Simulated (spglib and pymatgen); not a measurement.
An unreduced description of a crystal follows.

```
CELL_PARAMETERS angstrom
     -7.16134     4.13460     6.58402
      2.38711     4.13460     0.00000
     -2.38711     4.13460     0.00000
ATOMIC_POSITIONS crystal
  Ge 0.97763 0.09024 0.98310
  Ge 0.31097 0.92539 0.81462
  Ge 0.64430 0.42478 0.81583
  Ge 0.31097 0.58963 0.48250
  Ge 0.97763 0.75812 0.64734
  Ge 0.64430 0.75690 0.14795
  V  0.64430 0.09084 0.48189
  V  0.97763 0.42418 0.31522
  V  0.31097 0.25751 0.14856
```

Q: Determine the space group and list the independent atoms.

A: Hexagonal, point group 622, Pearson symbol hP9; the primitive cell holds 9 atoms. Sites, in one of the equivalent choices of origin:

Space group P6₂22 (No. 180); a = b = 4.774 Å, c = 6.584 Å, α = β = 90.00°, γ = 120.00°

```tsv
atom	site	symmetry	x	y	z
V	3c	222	0.5000	0.0000	0.0000
Ge	6i	..2	0.1661	0.3321	0.0000
```

Coordinates from mp-1084800 of the Materials Project (computed, not measured). (spglib and pymatgen; tolerance 0.01 Å.)
